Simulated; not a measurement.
# BaLiGe (built on the sites of a database entry of BaLiSi): following an unstable mode, part 2 of 3

Which phase does BaLiGe (built on the sites of a database entry of BaLiSi) fall into along its unstable mode, and how much energy does it gain?

DFT PBE+D4, scalar-relativistic, plane waves, PAW.

So far, highest frequency on the path or at a solved wavevector (cm⁻¹): step 2 (response at finite wavevector) 304. Also lowest frequency on the path (cm⁻¹): step 2 -105.

The structure was built from a prototype and need not be the compound's stable phase.

## 6. Relaxing from the distorted cell

Starting from the lowest point found, all atoms and the cell are let go, so that strain and other modes of the same symmetry can join in.

input.yaml reads:

```yaml
crystal:
  lattice:
    - [2.4725384567, 4.2825679401, 0.0]
    - [-2.4725434012, 4.2825650854, 0.0]
    - [0.0, 0.0, 7.7872334955]
  atoms:
    - { symbol: Ba, position: [0.6666666667, 0.6666666667, 0.0] }
    - { symbol: Ba, position: [0.6666666667, 0.6666666667, 0.5] }
    - { symbol: Li, position: [0.0, 1.0, 0.2711876978] }
    - { symbol: Li, position: [0.0, 1.0, 0.7288123022] }
    - { symbol: Ge, position: [0.3333333333, 0.3333333333, 0.2910928991] }
    - { symbol: Ge, position: [0.3333333333, 0.3333333333, 0.7089071009] }
kpoints:
  mp_grid: { grid: [9, 9, 6] }
hamiltonian:
  xc: pbe
  dispersion: d4
scf:
  occupations: { method: methfessel_paxton, width: 0.2 }
output:
  forces: true
  stress: true
  eigenvalues: true
  write_density: true
  write_potential: true
  elf: true
  volumetric_format: npy
relax:
  adjacent_minimum: "off"
  f_tol: 0.002
  max_steps: 120
  cell: { stress_tol: 0.03 }
```

Launch:

```console
> dft run input.yaml --threads 4 --pin off --max-ram 14336MiB --backend cpu --events-out ev --progress --plain --runs-dir out
```

Numbers of over 12 decimals in the logs are rounded to 6 here.

Log:

```text
[...]
Crystal: 6 atoms, lattice volume = 164.915 Å³
Basis set: ecut = 420 eV, 3225 PW (Γ), exchange–correlation on 72×72×108 points (8 copies of the dense FFT grid, shifted against one another)
Bands: 33, of which v1, the nominal top of the filled ones, is band 27 counted from 1 (26 counted from 0)
Symmetry: 12 space group operations
[...]
k-points: 48 of 486 (time reversal used)
[...]
SCF iter   1: F=—  HF=-20901.679133 eV  |F-HF|=—  |Δ(HF+E_count)|=         —  Δρ=1.63e-3  dr2=3.09e-2  ethr=1.77e-3  ⟨swp⟩=9.0  Hψ=7280  notcnv=0
[...]
SCF iter   8: F=-20901.675224 eV  HF=-20901.675224 eV  |F-HF|=3.86e-10  |Δ(HF+E_count)|=   3.41e-8  S|Δr|=    0.00e0  Δρ=1.63e-6  dr2=8.91e-9  ethr=1.85e-10  ⟨swp⟩=13.0  Hψ=12837  notcnv=0
SCF 1 converged in 8 iterations: F = -20901.675224 eV  dr2 = 8.91e-9
[...]
relax step   1: F+E_penalty+E_count = -20901.67522397 eV  Δ(F+E_penalty+E_count) = +0.000e0 eV  max|allowed force component| = 4.189e-2 eV/Å  Δτ_max = 0.0000 Å  P = +0.148 GPa  Ω = 164.915 Å³  (8 SCF iters, dr2 threshold 1.00e-7 eV, accepted)
Crystal: 6 atoms, lattice volume = 165.766 Å³
Basis set: ecut = 420 eV, 3271 PW (Γ), exchange–correlation on 72×72×108 points (8 copies of the dense FFT grid, shifted against one another)
[...]
iter 1 solved again at ethr=5.91e-6 eV; its pass at ethr=3.10e-3 eV (dr2=3.19e-3 eV) is discarded
[...]
SCF iter   6: F=-20901.687926 eV  HF=-20901.687926 eV  |F-HF|=6.63e-9  |Δ(HF+E_count)|=   2.10e-7  S|Δr|=    0.00e0  Δρ=9.70e-6  dr2=2.47e-7  ethr=1.11e-9  ⟨swp⟩=12.7  Hψ=14837  notcnv=0
SCF 2 converged in 6 iterations: F = -20901.687926 eV  dr2 = 2.47e-7
  Residual-converged pass: ⟨swp⟩=1.0  Hψ=1777  notcnv=0  max |occ|·‖R‖ = 7.0e-9 eV (tolerance 1.0e-8 eV)  dr2=2.47e-7  dr2_onsite=1.20e-8  max |Δocc| = 3.7e-11
[...]
relax step   2: F+E_penalty+E_count = -20901.68792555 eV  Δ(F+E_penalty+E_count) = -1.270e-2 eV  max|allowed force component| = 7.703e-2 eV/Å  Δτ_max = 0.0286 Å  P = -0.283 GPa  Ω = 165.766 Å³  energy of the carried Pulay correction = -4.002e-5 eV  (6 SCF iters, dr2 threshold 6.00e-7 eV, accepted)
Crystal: 6 atoms, lattice volume = 164.537 Å³
[...]
SCF iter   6: F=-20901.692844 eV  HF=-20901.692844 eV  |F-HF|=1.80e-8  |Δ(HF+E_count)|=   4.84e-7  S|Δr|=    0.00e0  Δρ=5.28e-6  dr2=1.18e-7  ethr=8.26e-10  ⟨swp⟩=10.7  Hψ=14049  notcnv=0
SCF 3 converged in 6 iterations: F = -20901.692844 eV  dr2 = 1.18e-7
relax step   3: F+E_penalty+E_count = -20901.69284371 eV  Δ(F+E_penalty+E_count) = -4.918e-3 eV  max|allowed force component| = 3.386e-2 eV/Å  Δτ_max = 0.0246 Å  P = -0.141 GPa  Ω = 164.537 Å³  energy of the carried Pulay correction = +1.786e-5 eV  (6 SCF iters, dr2 threshold 4.46e-7 eV, accepted)
[...]
relax step   4: F+E_penalty+E_count = -20901.69410809 eV  Δ(F+E_penalty+E_count) = -1.264e-3 eV  max|allowed force component| = 5.245e-3 eV/Å  Δτ_max = 0.0166 Å  P = +0.020 GPa  Ω = 163.552 Å³  energy of the carried Pulay correction = +6.457e-5 eV  (7 SCF iters, dr2 threshold 7.17e-8 eV, accepted)
[...]
relax step   5: F+E_penalty+E_count = -20901.69411271 eV  Δ(F+E_penalty+E_count) = -4.612e-6 eV  max|allowed force component| = 3.806e-3 eV/Å  Δτ_max = 0.0052 Å  P = -0.029 GPa  Ω = 163.893 Å³  energy of the carried Pulay correction = +4.838e-5 eV  (7 SCF iters, dr2 threshold 1.72e-9 eV, accepted)
[...]
relax step   6: F+E_penalty+E_count = -20901.69414539 eV  Δ(F+E_penalty+E_count) = -3.268e-5 eV  max|allowed force component| = 5.340e-5 eV/Å  Δτ_max = 0.0016 Å  P = +0.001 GPa  Ω = 163.717 Å³  energy of the carried Pulay correction = +5.670e-5 eV  (6 SCF iters, dr2 threshold 2.56e-9 eV, accepted)
[...]
SCF iter   7: F=-20901.694094 eV  HF=-20901.694094 eV  |F-HF|=3.64e-12  |Δ(HF+E_count)|=  1.60e-10  S|Δr|=    0.00e0  Δρ=4.34e-8  dr2=7.53e-12  ethr=1.00e-12  ⟨swp⟩=4.9  Hψ=8844  notcnv=0
SCF 7 converged in 7 iterations: F = -20901.694094 eV  dr2 = 7.53e-12
relax step   7: F+E_penalty+E_count = -20901.69409375 eV  Δ(F+E_penalty+E_count) = +5.164e-5 eV  max|allowed force component| = 5.629e-5 eV/Å  Δτ_max = 0.0000 Å  P = +0.001 GPa  Ω = 163.717 Å³  stress off target by 1.55e-3 GPa  SCF on the basis re-selected at this cell (its energy is not comparable with the rows above)  (7 SCF iters)
basis re-selected at this cell: Δ(F+E_penalty+E_count) = +5.164e-5 eV, ΔP = +0.001 GPa vs the last step (what re-selecting the basis moved, of the pressure what is left beyond the Pulay correction that the steps carried, after the strain that the cell walked since its last selection, with what the two solves' SCF thresholds leave and, on support functions, any second-order correction that the steps lacked; it is no m [...]
SCF converged after 7 iterations
[...]
Free energy (F): -20901.694094 eV
[...]
Internal energy: -20901.699366 eV  (E = F + TS)
E sigma→0 (E₀):  -20901.695412 eV
Entropy (-TS):   0.005273 eV (0.879 meV/atom)
Fermi energy:    7.163726 eV
[...]
--- Forces (eV/Å), atoms counted from 1 ---
  atom   1  Ba     0.00000000    -0.00000000    -0.00000000
  atom   2  Ba     0.00000000     0.00000000    -0.00000000
  atom   3  Li     0.00000000     0.00000000    -0.00004891
  atom   4  Li     0.00000000     0.00000000     0.00004891
  atom   5  Ge     0.00000000     0.00000000    -0.00005629
  atom   6  Ge     0.00000000     0.00000000     0.00005629
  max |Σ_I F_I| component: 2.78e-17 eV/Å
--- Stress (GPa, compression-positive) ---
        0.001549      -0.000000       0.000000
       -0.000000       0.001549      -0.000000
        0.000000      -0.000000       0.000550
  P = ⅓ Tr σ = 0.0012 GPa (0.012 kbar)
--- Band table (eV; the first three rows and the last of 48) ---
  k-point 0: bands = [... 23 lower, 6.0187, 6.0187, 7.1649, 7.1649, 7.9186, 8.3258, 8.9211, 8.9211, ... 2 higher]
  k-point 1: bands = [... 23 lower, 6.0610, 6.0610, 7.1405, 7.1405, 7.8439, 8.3038, 8.7002, 8.7002, ... 2 higher]
  k-point 2: bands = [... 23 lower, 6.1652, 6.1652, 7.0349, 7.0349, 7.1750, 8.6517, 8.6969, 8.6969, ... 2 higher]
  k-point 47: bands = [... 23 lower, 5.6850, 5.8237, 6.2835, 6.4702, 7.7158, 8.3421, 8.3912, 10.1965, ... 2 higher]
--- Relaxed structure (6 steps of the walk, 6 accepted, 1 SCFs on fresh bases) ---
  F+E_penalty+E_count = -20901.69409375 eV   max|allowed force component| = 5.629e-5 eV/Å   (the final SCF, on the basis selected at the relaxed cell)
  cell:  # Å, volume = 163.7174 Å³
    - [2.501148, 4.332120, 0]
    - [-2.501153, 4.332117, 0]
    - [0, 0, 7.554830]
  atoms:
    - { symbol: Ba, position: [0.666667, 0.666667, 1.8563754348482143e-19] }
    - { symbol: Ba, position: [0.666667, 0.666667, 0.5] }
    - { symbol: Li, position: [1.1102230246251565e-16, 1.0, 0.273545] }
    - { symbol: Li, position: [1.1102230246251565e-16, 1.0, 0.726455] }
    - { symbol: Ge, position: [0.333333, 0.333333, 0.292941] }
    - { symbol: Ge, position: [0.333333, 0.333333, 0.707059] }
```

Wall time 32 s (4 threads of Intel Xeon Platinum 8488C (Sapphire Rapids), shared host); peak memory 0.69 GiB.

The steps of the relaxation:

```tsv
step	energy less that of the first step (eV)	largest force component (eV/Å)	pressure (GPa)	volume (Å³)
1	0.0000	0.0419	0.15	164.92
2	-0.0127	0.0770	-0.28	165.77
3	-0.0176	0.0339	-0.14	164.54
4	-0.0189	0.0052	0.02	163.55
5	-0.0189	0.0038	-0.03	163.89
6	-0.0189	0.0001	0.00	163.72
7*	-0.0189	0.0001	0.00	163.72
```

Relaxation steps marked * repeat the geometry before them on a plane-wave basis chosen anew for their cell, so energy and pressure can jump there.

Forces are held to the 12 operations that the run works with; a distortion that breaks them can't arise in this run.

```tsv
conventional cell, symmetrised	before	after	change
a (Å)	4.945	5.002	+1.2 %
b (Å)	4.945	5.002	+1.2 %
c (Å)	7.787	7.555	-3.0 %
volume (Å³/atom)	27.49	27.29	-0.7 %
```

The atoms that moved most (Å, as changes of fractional coordinates times the final cell):

```tsv
atom	dx	dy	dz	length
Li3	0.000	0.000	0.018	0.018
Li4	0.000	0.000	-0.018	0.018
Ge5	0.000	0.000	0.014	0.014
Ge6	0.000	0.000	-0.014	0.014
```

The relaxed structure:

```xyz
6
Lattice="2.5011 4.3321 0.0000 -2.5012 4.3321 0.0000 0.0000 0.0000 7.5548" Properties=species:S:1:pos:R:3 pbc="T T T"
Ba    0.0000    5.7762    0.0000
Ba    0.0000    5.7762    3.7774
Li   -2.5012    4.3321    2.0666
Li   -2.5012    4.3321    5.4882
Ge    0.0000    2.8881    2.2131
Ge    0.0000    2.8881    5.3417
```

Numbers from this step:

```yaml
pressure: 0.001216 GPa
volume_per_atom: 27.29 Å³
```

Electrostatic potential energy in the ab plane at fractional z = 0.274, with atoms of Li and Ge within 0.2 Å of it. With pseudopotentials it is smooth inside the atoms' cores, unlike the true potential.

Values in eV, 14 rows by 14 columns, each cell a mean:
```
-25 -19  -2   7   9   9   9   9   9   9   9   8   2 -14
 -7  -9   0   6   8   9   9   8   8   9   9   9   7   2
  6   4   6   7   8   9   8   7   7   7   8   8   9   8
  9   8   8   9   9   9   8   7   6   6   7   8   9   9
 10   9   9   9   9  10   9   8   6   6   6   7   9   9
  9   7   5   4   6   8   9   9   7   6   6   7   8   9
  8   4  -5 -11  -8   1   7   9   9   8   7   7   8   9
  8   2 -14 -24 -26 -18  -3   7   9   9   8   8   9   9
  9   5 -12 -26 -29 -28 -18   1   8  10   9   9   9   9
  9   8  -3 -21 -29 -29 -26  -8   6   9   9   8   8   9
  8   9   6  -6 -21 -26 -24 -11   4   9   9   7   6   7
  3   7   9   6  -3 -12 -14  -5   5   9   8   6   0  -2
-13   1   7   9   8   5   2   4   7   9   8   4  -9 -19
-28 -13   3   8   9   9   8   8   9  10   9   6  -7 -25
```
Columns run along a (5.0 Å; values clipped at the 3rd and 97th percentile), rows up along b (5.0 Å). Atoms in or near the plane, at fractional coordinates: Li at (0.00, 0.00), Ge at (0.33, 0.33).

Valence density in the ab plane at fractional z = 0.274, with atoms of Li and Ge within 0.2 Å of it. It is the smooth field of the valence electrons, not physical close to the nuclei.

Values in e/Å³, 14 rows by 14 columns, each cell a mean:
```
 5  2  0  0  0  0  0  0  0  0  0  0  0  1
 1  1  0  0  0  0  0  0  0  0  0  0  0  0
 0  0  0  0  0  0  0  0  0  0  0  0  0  0
 0  0  0  0  0  0  0  0  0  0  0  0  0  0
 0  0  0  0  0  0  0  0  0  0  0  0  0  0
 0  0  0  0  0  0  0  0  0  0  0  0  0  0
 0  0  1  1  1  0  0  0  0  0  0  0  0  0
 0  0  1  3  4  2  0  0  0  0  0  0  0  0
 0  0  1  7 23 14  2  0  0  0  0  0  0  0
 0  0  1  3 18 23  4  1  0  0  0  0  0  0
 0  0  0  1  3  7  3  1  0  0  0  0  0  0
 0  0  0  0  1  1  1  1  0  0  0  0  0  0
 1  0  0  0  0  0  0  0  0  0  0  0  1  2
 7  1  0  0  0  0  0  0  0  0  0  0  1  5
```
Columns run along a (5.0 Å), rows up along b (5.0 Å). Atoms in or near the plane, at fractional coordinates: Li at (0.00, 0.00), Ge at (0.33, 0.33).

ELF in the ab plane at fractional z = 0.274, with atoms of Li and Ge within 0.2 Å of it. It is the smooth field of the valence electrons, not physical close to the nuclei.

Values, 14 rows by 14 columns, each cell a mean:
```
0.95 0.76 0.10 0.17 0.43 0.48 0.46 0.45 0.45 0.47 0.46 0.26 0.06 0.53
0.25 0.25 0.05 0.09 0.23 0.24 0.20 0.17 0.17 0.19 0.22 0.23 0.14 0.06
0.18 0.12 0.14 0.25 0.29 0.18 0.10 0.07 0.06 0.06 0.09 0.14 0.23 0.26
0.62 0.63 0.64 0.64 0.54 0.31 0.12 0.05 0.04 0.04 0.05 0.09 0.22 0.46
0.71 0.79 0.80 0.79 0.73 0.56 0.27 0.09 0.04 0.04 0.04 0.06 0.19 0.47
0.70 0.72 0.67 0.66 0.69 0.70 0.54 0.24 0.08 0.04 0.04 0.06 0.17 0.45
0.67 0.61 0.49 0.44 0.47 0.57 0.67 0.53 0.24 0.09 0.05 0.07 0.17 0.45
0.68 0.57 0.40 0.21 0.17 0.33 0.51 0.67 0.54 0.27 0.12 0.10 0.20 0.46
0.70 0.63 0.42 0.14 0.03 0.08 0.33 0.57 0.70 0.56 0.31 0.18 0.24 0.48
0.70 0.74 0.53 0.27 0.06 0.03 0.17 0.47 0.69 0.73 0.54 0.29 0.23 0.43
0.51 0.77 0.71 0.49 0.27 0.14 0.21 0.44 0.66 0.79 0.64 0.25 0.09 0.17
0.11 0.48 0.77 0.71 0.53 0.42 0.40 0.49 0.67 0.80 0.64 0.14 0.05 0.10
0.49 0.12 0.48 0.77 0.74 0.63 0.57 0.61 0.72 0.79 0.63 0.12 0.25 0.76
0.98 0.49 0.11 0.51 0.70 0.70 0.68 0.67 0.70 0.71 0.62 0.18 0.25 0.95
```
Columns run along a (5.0 Å), rows up along b (5.0 Å). Atoms in or near the plane, at fractional coordinates: Li at (0.00, 0.00), Ge at (0.33, 0.33).

The distorted start has space group P-6m2; the relaxation ends in P-6m2.

## 7. The new phase in its own primitive cell

The relaxed structure is symmetrised, reduced to its primitive cell and relaxed tightly, as its phonons need.

input.yaml reads:

```yaml
crystal:
  lattice:
    - [5.0023000049, 0.0, 0.0]
    - [-2.5011500025, 4.3321188816, 0.0]
    - [0.0, 0.0, 7.5548298217]
  atoms:
    - { symbol: Ba, position: [0.3333333333, 0.6666666667, 0.0] }
    - { symbol: Ba, position: [0.3333333333, 0.6666666667, 0.5] }
    - { symbol: Li, position: [0.0, 0.0, 0.2735447943] }
    - { symbol: Li, position: [0.0, 0.0, 0.7264552057] }
    - { symbol: Ge, position: [0.6666666667, 0.3333333333, 0.2929409106] }
    - { symbol: Ge, position: [0.6666666667, 0.3333333333, 0.7070590894] }
kpoints:
  mp_grid: { grid: [9, 9, 6] }
hamiltonian:
  xc: pbe
  dispersion: d4
scf:
  occupations: { method: methfessel_paxton, width: 0.2 }
output:
  forces: true
  stress: true
  eigenvalues: true
relax:
  adjacent_minimum: "off"
  f_tol: 0.001
  max_steps: 60
  cell: { stress_tol: 0.01 }
```

Log:

```text
[...]
Crystal: 6 atoms, lattice volume = 163.717 Å³
Basis set: ecut = 420 eV, 3247 PW (Γ), exchange–correlation on 72×72×108 points (8 copies of the dense FFT grid, shifted against one another)
Bands: 33, of which v1, the nominal top of the filled ones, is band 27 counted from 1 (26 counted from 0)
Symmetry: 12 space group operations
[...]
cell:  # Å, volume = 163.7174 Å³
    - [5.002300, 2.8867466768268865e-11, 0.0]
    - [-2.501150, 4.332119, 0.0]
    - [0.0, 0.0, 7.5548298217]
  atoms:
    - { symbol: Ba, position: [0.333333, 0.666667, 0.0] }
    - { symbol: Ba, position: [0.333333, 0.666667, 0.500000] }
    - { symbol: Li, position: [0.0, 0.0, 0.273545] }
    - { symbol: Li, position: [0.0, 0.0, 0.726455] }
    - { symbol: Ge, position: [0.666667, 0.333333, 0.292941] }
    - { symbol: Ge, position: [0.666667, 0.333333, 0.707059] }
[key lines of the parts left out:]
SCF converged after 8 iterations
Free energy (F): -20901.694094 eV
Fermi energy:    7.163726 eV
P = ⅓ Tr σ = 0.0012 GPa (0.012 kbar)
```

Wall time 9.1 s (4 threads); peak memory 0.64 GiB; 35 s of CPU time.

Little changed from the start: no atom moved by 0.005 Å and no cell edge by 0.1 %.

Numbers from this step:

```yaml
pressure: 0.001217 GPa
```

The largest force component left is 0.056 meV/Å and the pressure is 0.001 GPa, within the tolerances set. The cell now holds 27.29 Å³/atom.

[end of part 2 of 3]

[Logs are printed without paths, hosts, clocks, repeated set-up lines and the standing remarks that a program may print on its own settings, such as how far it seeks lower states.]

[Hosts, paths, dates, database ids (printed as entryN), source tags and the programs' standing remarks are cut or masked in the printed files.]
